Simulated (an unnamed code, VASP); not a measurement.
# Na2B: VASP beside the unnamed code

Aim: how closely do two programs agree when they are given the same cell, functional and k mesh? The cell is invented: other elements were put on sites of a known structure type. It may not be a known or stable phase. The cell is taken from a series of VASP runs on this material, whose earlier steps may have relaxed, scaled or displaced it; both programs get it as it stands.

Method: plane waves, with VASP 6.6.1 beside it; single point at PBE, in the unnamed code.

## Step 1: The starting structure

The structure is tetragonal, space group P4/mmm (No. 123). Conventional cell: a = 4.918 Å, b = 4.918 Å, c = 2.569 Å, α = 90.00°, β = 90.00°, γ = 90.00°. Na has 2 Na at 2.57 Å and 4 B at 2.77 Å nearest. Nearest to B lie 2 B at 2.57 Å and 8 Na at 2.77 Å. Farther neighbours are not listed.

## Step 2: unnamed code: single point, PBE

The unnamed code runs on its default PAW (the set named soft_2) files.

A single point gives forces, pressure and levels at one fixed geometry, so differences don't come from the geometry; what else differs is listed under the comparison.

The input, input.yaml:

```yaml
crystal:
  lattice:
    - [4.9177981727, 0.0, 0.0]
    - [0.0, 4.9177981727, 0.0]
    - [0.0, 0.0, 2.5691055933]
  atoms:
    - { symbol: Na, position: [0.0, 0.5, 0.5] }
    - { symbol: Na, position: [0.5, 0.0, 0.5] }
    - { symbol: B, position: [0.0, 0.0, 0.0] }
hamiltonian:
  xc: pbe
  pseudopotentials: { kind: paw }
kpoints:
  mp_grid: { grid: [4, 4, 7] }
scf:
  occupations: { method: fermi_dirac, width: 0.05 }
  n_extra_bands: 4
output:
  forces: true
  stress: true
  eigenvalues: true
  write_density: true
  write_potential: true
  elf: true
  volumetric_format: npy
```

Started as:

```sh
dft run input.yaml --threads 2 --pin off --max-ram 4608MiB --backend cpu --events-out ev --progress --plain --runs-dir out
```

Numbers of over 12 decimals in the logs are rounded to 6 here.

The program printed:

```text
scf.n_extra_bands = 4 over 11 filled bands (N_el = 21.0): the run solves 15 bands
Engine: dft, aarch64-unknown-linux-gnu
Pseudopotentials: kind: paw
Pseudopotential: Na, paw, valence charge 9, recommended cutoff 420 eV (normal), Na.paw
Pseudopotential: B, paw, valence charge 3, recommended cutoff 420 eV (normal), B.paw
Functional definition: PBE
  parameter kappa = 0.804
  parameter beta = 0.066725
  exchange = pbe_x(kappa = kappa, mu = beta*pi^2/3)
  correlation = pbe_c(beta = beta)
Crystal: 3 atoms, lattice volume = 62.133 Å³
Basis set: ecut = 420 eV, 1205 PW (Γ), exchange–correlation on 72×72×36 points (8 copies of the dense FFT grid, shifted against one another)
Bands: 15, of which v1, the nominal top of the filled ones, is band 11 counted from 1 (10 counted from 0)
Symmetry: 16 space group operations
Space group: P4/mmm (ITA 123), of the structure as read, at distance tolerance 4.0e-5 Å
k-points: 24 of 112
Non-local potential: Na, projectors of the file, l = 0: 3, l = 1: 2, l = 2: 1
Non-local potential: B, projectors of the file, l = 0: 2, l = 1: 2, l = 2: 1
PAW form: soft (Blöchl's): semilocal exchange-correlation on the pseudo side does not see the compensation charge
PAW one-centre angular grid: Na, 110 points (default); XC on 64 Gauss nodes
PAW one-centre angular grid: B, 110 points (default); XC on 64 Gauss nodes
Initial density: superposition of atomic densities (neutral atoms: chi_scale 0, normalization atom), corrected by the library's trained network
Initial wavefunctions: pseudopotential atomic-orbital guess
Functional: x = pbe(κ = 0.804, μ = 0.219515), c = pbe(β = 0.066725)
SCF iter   1: F=—  HF=-3125.773880 eV  |F-HF|=—  |Δ(HF+E_count)|=         —  Δρ=2.29e-3  dr2=4.18e-3  ethr=1.77e-3  ⟨swp⟩=5.2  Hψ=1643  notcnv=0
preconditioner: auto → none  [metal: Δε(μ)=0.080 eV  Ē_g=6.719 eV  σ=0.050 eV  W_gap=0.37  n_scr=8 (ndim 8)  ℏωp=10.5 eV  f_vac=0.000  D(μ)=1.31/eV (n_scr^D=8)  sad-step TF]
SCF iter   2: F=—  HF=-3125.773706 eV  |F-HF|=—  |Δ(HF+E_count)|=   1.74e-4  Δρ=1.36e-3  dr2=1.34e-3  ethr=1.99e-5  ⟨swp⟩=1.8  Hψ=590  notcnv=0
SCF iter   3: F=—  HF=-3125.774216 eV  |F-HF|=—  |Δ(HF+E_count)|=   5.11e-4  Δρ=3.59e-4  dr2=1.74e-4  ethr=6.36e-6  ⟨swp⟩=1.9  Hψ=413  notcnv=0
SCF iter   4: F=—  HF=-3125.774178 eV  |F-HF|=—  |Δ(HF+E_count)|=   3.81e-5  Δρ=7.16e-5  dr2=1.17e-6  ethr=8.28e-7  ⟨swp⟩=2.0  Hψ=413  notcnv=0
SCF iter   5: F=—  HF=-3125.774096 eV  |F-HF|=—  |Δ(HF+E_count)|=   8.26e-5  Δρ=3.66e-5  dr2=5.80e-7  ethr=5.56e-9  ⟨swp⟩=2.0  Hψ=617  notcnv=0
SCF iter   6: F=-3125.774095 eV  HF=-3125.774095 eV  |F-HF|=1.50e-8  |Δ(HF+E_count)|=   2.27e-7  Δρ=8.12e-6  dr2=4.32e-8  ethr=4.76e-10  ⟨swp⟩=5.9  Hψ=2100  notcnv=0
SCF 1 converged in 6 iterations: F = -3125.774095 eV  dr2 = 4.32e-8
  greatest PAW one-centre occupation: 0.999 electrons in one spin orbital (limit 2), on the Na atom at site 1 (counted from 0), in its partial waves of l = 0
SCF converged after 6 iterations
Free energy (F): -3125.774095 eV
Harris-Foulkes:  -3125.774095 eV  (|F-HF|=1.50e-8)
Internal energy: -3125.764520 eV  (E = F + TS)
E sigma→0 (E₀):  -3125.769308 eV
Entropy (-TS):   -0.009575 eV (-3.192 meV/atom)
Fermi energy:    3.362343 eV
--- Per-component energies (eV) ---
  E_band       = -444.169804
  E_kinetic    = 280.045126
  E_local      = -2791.817045  (includes V_loc(G=0)·N_el)
  E_nonlocal   = 244.901445
  E_hartree    = 1019.251278
  E_xc         = -106.880658
  E_vxc        = -134.126890  (∫ρ·V_xc dr)
  E_paw        = -604.491106  (= ΣΔE_a)
  E_vpaw       = -81.680701  (= ΣTr[D̂ρ^β])
  E_aug_tail   = -0.000058  (compensation charges beyond the density's cutoff)
  E_ewald      = -1166.773502
  E_smearing   = -0.009575  (= −TS)
  E_closure    = -0.000000  (closes the sum)
  Σ components = -3125.774095   (vs F -3125.774095, Δ=0.00e0)
--- Forces (eV/Å), atoms counted from 1 ---
  atom   1  Na     0.00000000     0.00000000     0.00000000
  atom   2  Na     0.00000000    -0.00000000    -0.00000000
  atom   3  B      0.00000000     0.00000000     0.00000000
  max |Σ_I F_I| component: 1.27e-28 eV/Å
--- Stress (GPa, compression-positive) ---
       -0.393184       0.000000       0.000000
        0.000000      -0.393184       0.000000
        0.000000       0.000000       2.764597
  P = ⅓ Tr σ = 0.6594 GPa (6.594 kbar)
--- Band table (eV; the first three rows and the last of 24) ---
  k-point 0: bands = [... 7 lower, -20.7761, -3.7558, 2.5850, 2.5850, 3.2106, 7.2708, 9.5668, 9.5668]
  k-point 1: bands = [... 7 lower, -20.8424, -3.3553, 2.9257, 2.9257, 3.6526, 7.7551, 8.8889, 9.8977]
  k-point 2: bands = [... 7 lower, -20.8116, -2.1786, 3.8756, 3.8756, 4.9150, 5.6694, 9.0730, 10.7789]
  k-point 23: bands = [... 7 lower, -20.7687, -0.0274, 2.8002, 4.4502, 4.4502, 7.0987, 9.8831, 9.8831]
```

Elapsed: 1.8 s, on 2 threads of Arm Neoverse N1, shared host; peak memory 0.29 GiB; 3 s of CPU time.

The run ends at a pressure of 0.66 GPa.

## Step 3: VASP: single point, PBE

The same cell, functional, mesh and smearing now go to VASP, with its own data sets and cutoff.

Lines of VASP's logs that name or quote its potential files are left out.

The input, INCAR:

```
SYSTEM = Na2B
PREC = Accurate
ENCUT = 420
EDIFF = 1E-06
NELM = 100
ISMEAR = -1
SIGMA = 0.05
LREAL = .FALSE.
ALGO = Normal
GGA = PE
NBANDS = 14
LORBIT = 11
LWAVE = .FALSE.
LCHARG = .TRUE.
ISIF = 2
LELF = .TRUE.
LVHAR = .TRUE.
```

The input, POSCAR:

```
Na2B
1.0
    4.9177981727      0.0000000000      0.0000000000
    0.0000000000      4.9177981727      0.0000000000
    0.0000000000      0.0000000000      2.5691055933
Na B
2 1
Direct
    0.0000000000      0.5000000000      0.5000000000
    0.5000000000      0.0000000000      0.5000000000
    0.0000000000      0.0000000000      0.0000000000
```

The input, KPOINTS:

```
Automatic mesh
0
Gamma
4 4 7
0 0 0
```

Potentials, in the order of the species: Na_pv and B (PBE family, release 64).

Started as:

```sh
mpirun -np 1 vasp_std
```

The program printed:

```text
[banner, memory and clock lines left out]
running    1 mpi-ranks, on    1 nodes
 distrk:  each k-point on    1 cores,    1 groups
 distr:  one band on    1 cores,    1 groups

 POSCAR found type information on POSCAR NaB
 POSCAR found :  2 types and       3 ions
 LDA part: xc-table for (Slater+PW92), standard interpolation
 POSCAR, INCAR and KPOINTS ok, starting setup
 FFT: planning ... GRIDC
 FFT: planning ... GRID_SOFT
 FFT: planning ... GRID
 WAVECAR not read
 entering main loop
       N       E                     dE             d eps       ncg     rms          rms(c)
DAV:   1     0.105181066965E+03    0.10518E+03   -0.81620E+03   672   0.108E+03
DAV:   2    -0.162080564729E+01   -0.10680E+03   -0.10395E+03   696   0.299E+02
DAV:   3    -0.711459522269E+01   -0.54938E+01   -0.54103E+01   876   0.752E+01
DAV:   4    -0.719985493588E+01   -0.85260E-01   -0.85232E-01   720   0.990E+00
DAV:   5    -0.720128038477E+01   -0.14254E-02   -0.14254E-02   906   0.132E+00    0.258E+00
DAV:   6    -0.643782955072E+01    0.76345E+00   -0.89357E-01   928   0.483E+00    0.999E-01
DAV:   7    -0.635452943866E+01    0.83300E-01   -0.25825E-01   746   0.246E+00    0.570E-01
DAV:   8    -0.635193438855E+01    0.25951E-02   -0.32381E-02   732   0.133E+00    0.167E-01
DAV:   9    -0.634914733344E+01    0.27871E-02   -0.37179E-03   770   0.411E-01    0.597E-02
DAV:  10    -0.634909385535E+01    0.53478E-04   -0.11053E-03   814   0.236E-01    0.303E-02
DAV:  11    -0.634911593074E+01   -0.22075E-04   -0.14486E-04   748   0.618E-02    0.131E-02
DAV:  12    -0.634910062856E+01    0.15302E-04   -0.30059E-05   758   0.270E-02    0.435E-03
DAV:  13    -0.634910028844E+01    0.34012E-06   -0.27207E-06   796   0.100E-02
   1 F= -.63491003E+01 E0= -.63443153E+01  d E =-.957004E-02
```

Parts of OUTCAR (step 3):

```text
ion  position               nearest neighbor table
   1  0.000  0.500  0.500-
   2  0.500  0.000  0.500-
   3  0.000  0.000  0.000-

  LATTYP: Found a simple tetragonal cell.
 ALAT       =     4.9177981727
 C/A-ratio  =     0.5224097255

 Subroutine GETGRP returns: Found 16 space group operations
 (whereof 16 operations were pure point group operations)

The static configuration has the point symmetry D_4h.

 Found     24 irreducible k-points:

   k-points           NKPTS =     24   k-points in BZ     NKDIM =     24   number of bands    NBANDS=     14

   dimension x,y,z NGX =    36 NGY =   36 NGZ =   18
   dimension x,y,z NGXF=    72 NGYF=   72 NGZF=   36

   ENCUT  =  420.0 eV  30.87 Ry    5.56 a.u.   8.22  8.22  4.29*2*pi/ulx,y,z

   NELECT =      17.0000    total number of electrons

 k-points in reciprocal lattice and weights: Automatic mesh
   0.00000000  0.00000000  0.00000000       0.009
   0.25000000  0.00000000  0.00000000       0.036
   0.50000000  0.00000000  0.00000000       0.018
   0.25000000  0.25000000  0.00000000       0.036
   0.50000000  0.25000000  0.00000000       0.036
   0.50000000  0.50000000  0.00000000       0.009
   0.00000000  0.00000000  0.14285714       0.018
   0.25000000  0.00000000  0.14285714       0.071
   0.50000000  0.00000000  0.14285714       0.036
[...]
0.50000000  0.25000000  0.42857143       0.071
   0.50000000  0.50000000  0.42857143       0.018

 average (electrostatic) potential at core
       1 -48.7656       2 -48.7656       3 -31.7712

 E-fermi :   1.3127

 k-point     1 :       0.0000    0.0000    0.0000
  band No.  band energies     occupation
    ...
      6     -22.8243      2.00000
      7      -5.8114      2.00000
      8       0.5374      2.00000
      9       0.5374      2.00000
     10       1.1544      1.91914
     11       5.2139      0.00000
     12       7.5175      0.00000
     13       7.5175      0.00000
     14       8.7197      0.00000

 k-point     2 :       0.2500    0.0000    0.0000
  band No.  band energies     occupation
    ...
      5     -22.8276      2.00000
      6     -22.8250      2.00000
      7      -5.6545      2.00000
      8      -0.7234      2.00000
      9       0.6393      2.00000
     10       2.3597      0.00000
     11       5.3133      0.00000
     12       5.8895      0.00000
     13       7.1585      0.00000
     14       8.7147      0.00000

 k-point     3 :       0.5000    0.0000    0.0000
  band No.  band energies     occupation
    ...
      5     -22.8263      2.00000
      6     -22.8263      2.00000
      7      -5.4719      2.00000
      8      -1.4273      2.00000
      9       0.7540      1.99997
     10       3.6438      0.00000
     11       3.9569      0.00000
     12       5.1530      0.00000
     13       8.7098      0.00000
     14       9.1636      0.00000

  Total       -0.2108427     -0.2108427      1.0201513      0.0000000      0.0000000     -0.0000000
  in kB       -5.4368316     -5.4368316     26.3058185      0.0000000      0.0000000     -0.0000000
  external PRESSURE =       5.1440518 kB  Pullay stress =       0.0000000 kB

  energy-cutoff  :      420.00
  volume of cell :       62.13
      direct lattice vectors                 reciprocal lattice vectors
     4.917798173  0.000000000  0.000000000     0.203343034  0.000000000  0.000000000
     0.000000000  4.917798173  0.000000000     0.000000000  0.203343034  0.000000000
     0.000000000  0.000000000  2.569105593     0.000000000  0.000000000  0.389240521

 POSITION                                       TOTAL-FORCE (eV/Angst)
 -----------------------------------------------------------------------------------
      0.00000      2.45890      1.28455         0.000000      0.000000      0.000000
      2.45890      0.00000      1.28455         0.000000      0.000000      0.000000
      0.00000      0.00000      0.00000         0.000000      0.000000      0.000000
 -----------------------------------------------------------------------------------
    total drift:                                0.000000      0.000000      0.000000

  FREE ENERGIE OF THE ION-ELECTRON SYSTEM (eV)
  ---------------------------------------------------
  free  energy   TOTEN  =        -6.3491002884 eV

  energy  without entropy=       -6.3395302520  energy(sigma->0) =       -6.34431527

 total charge
# of ion       s       p       d       tot
------------------------------------------
    1        0.105   5.994   0.000   6.099
    2        0.105   5.994   0.000   6.099
    3        0.780   0.695   0.000   1.474
--------------------------------------------------
tot          0.990  12.683   0.000  13.673

[... 3 further parts left out ...]
```

The run ends at a pressure of 0.51 GPa.

## Step 4: Comparison

Known differences besides the potentials themselves: the data sets hold 21 valence electrons in the unnamed code (default PAW (the set named soft_2) files) and 17 in VASP; VASP leaves aspherical gradient terms in its spheres out (LASPH is not set), the unnamed code keeps them. Total energies have different zeros and are not compared.

Both answers:

| quantity | unnamed code | VASP | difference |
| --- | --- | --- | --- |
| pressure (GPa) | 0.66 | 0.51 | +0.15 |

## Step 5: Results

```yaml
difference_in_pressure_single_point_pbe: 0.15 GPa
```

What this shows: The difference in pressure is 0.15 GPa (single point, PBE), within the 1 GPa picked in this series as the mark of a large difference. How closely two codes agree says nothing of how well the functional describes the real material.

[Lines on the potential files, build, host, timing and source positions are cut from VASP's logs without a mark.]

[Logs are printed without paths, hosts, clocks, repeated set-up lines and the standing remarks that a program may print on its own settings, such as how far it seeks lower states.]

[Hosts, paths, dates, database ids (printed as entryN), source tags and the programs' standing remarks are cut or masked in the printed files.]
